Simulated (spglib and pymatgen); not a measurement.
Simulated powder pattern, Cu Kα1, λ = 1.54056 Å (kinematic, ideal powder, no thermal factors, no anomalous dispersion; the 14 strongest lines at most, above 1 %, up to 2θ = 90°):

```json
[
 {"2θ (°)": "27.05", "I/Imax (%)": "100"},
 {"2θ (°)": "30.08", "I/Imax (%)": "68"},
 {"2θ (°)": "30.10", "I/Imax (%)": "33"},
 {"2θ (°)": "33.96", "I/Imax (%)": "21"},
 {"2θ (°)": "35.18", "I/Imax (%)": "18"},
 {"2θ (°)": "41.83", "I/Imax (%)": "15"},
 {"2θ (°)": "46.96", "I/Imax (%)": "21"},
 {"2θ (°)": "49.70", "I/Imax (%)": "18"},
 {"2θ (°)": "49.74", "I/Imax (%)": "18"},
 {"2θ (°)": "49.91", "I/Imax (%)": "11"},
 {"2θ (°)": "54.92", "I/Imax (%)": "13"},
 {"2θ (°)": "55.22", "I/Imax (%)": "15"},
 {"2θ (°)": "55.77", "I/Imax (%)": "12"},
 {"2θ (°)": "60.08", "I/Imax (%)": "10"}
]
```

**Question.** Pick the candidate that matches the pattern.
A. HoBiTe3, R3m, hexagonal axes (No. 160), a = b = 4.3974 Å, c = 31.7064 Å, α = β = 90.00°, γ = 120.00°
B. Ho2Te4O11, C2/c (No. 15), a = 12.3289 Å, b = 5.0975 Å, c = 16.0491 Å, α = γ = 90.00°, β = 105.73°
C. CaHo2Te4, P2/m (No. 10), a = 7.5075 Å, b = 4.3920 Å, c = 7.7014 Å, α = γ = 90.00°, β = 108.07°
D. CsHo3Te5, Pnma (No. 62), a = 23.7392 Å, b = 4.3976 Å, c = 13.1413 Å, α = β = γ = 90.00°

**Answer.** B, Ho2Te4O11, C2/c (No. 15), a = 12.3289 Å, b = 5.0975 Å, c = 16.0491 Å, α = γ = 90.00°, β = 105.73°

Other candidates: CsHo3Te5, DFT-relaxed, Materials Project mp-18505; CaHo2Te4, DFT-relaxed, Materials Project mp-1227385; HoBiTe3, DFT-relaxed, Materials Project mp-1223843.

Coordinates from mp-542514 of the Materials Project (computed, not measured). By spglib and pymatgen, symprec 0.01 Å.
